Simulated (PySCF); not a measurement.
Gas-phase reaction: C3H8 + CH4 → 4 CH3

Energies from PySCF (xtb for GFN2), thermal terms from the rigid-rotor harmonic-oscillator model, ideal gas at 1 bar. The comparison is the NASA 1993 polynomial table, which mixes measured and estimated data. Open shells (unrestricted): CH3 (multiplicity 2); the rest are closed-shell singlets. GFN2 has no spin-polarisation term.

GFN2-xTB gives ΔH°(298 K) = 1051.5 kJ.

Task: What does PBE/def2-SVP give, and where does the table lie?

Result: PBE/def2-SVP: 794.1 kJ. Table: 766.9 kJ.
